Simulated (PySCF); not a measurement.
Gas-phase reaction: Cu2 + F2 = 2 CuF

Energies from PySCF (xtb for GFN2), thermal terms from the rigid-rotor harmonic-oscillator model, ideal gas at 1 bar. 'Table' is the NASA 1993 thermochemical table (part measured, part estimated). After a fit of one offset per element over all species, the range-separated, M06-2X, PBE0/def2-QZVP and CCSD(T)/def2-TZVPP enthalpies, where run, lie to one side of the table for Cu2 (-17 kJ/mol): a fault of the table's entry, another state or a shared error of the levels is possible; this was not checked at source. † marks an energy on the PBE0/def2-TZVP geometry and frequencies; other levels use their own. MP2 and CCSD(T) freeze the core. All species are closed-shell singlets. B3LYP is the form with VWN-RPA correlation. Cu: all electrons, no relativistic terms. For this reaction the table lies outside the span of B3LYP, CCSD(T), M06-2X, MP2, PBE0, r2SCAN, ωB97M-V, ωB97X-V in their largest bases here; which side is off was not settled. MP2 isn't extrapolated to the basis-set limit. CCSD(T) isn't extrapolated to the basis-set limit. The table's entry may be an old estimate for Cu2, CuF (not checked at source). Warning, large T1 diagnostic: Cu2, CuF (CCSD(T)/def2-SVP†).

```csv
level,"ΔH°(298 K), kJ"
table,-510.5
B3LYP/def2-TZVP†,-425.7
BLYP/def2-TZVP†,-402.9
CCSD(T)/def2-SVP†,___
GFN2-xTB,___
MP2/def2-SVP†,-480.4
PBE/def2-TZVP†,___
PBE0/def2-QZVP†,___
PBE0/def2-TZVP,-427.4
LDA/def2-TZVP†,-400.5
ωB97X-V/def2-TZVP†,-473.0
```

Problem. What belongs in the gaps?

Solution. 
- CCSD(T)/def2-SVP†, ΔH°(298 K), kJ: -428.5
- GFN2-xTB, ΔH°(298 K), kJ: -426.4
- PBE/def2-TZVP†, ΔH°(298 K), kJ: -397.1
- PBE0/def2-QZVP†, ΔH°(298 K), kJ: -457.6
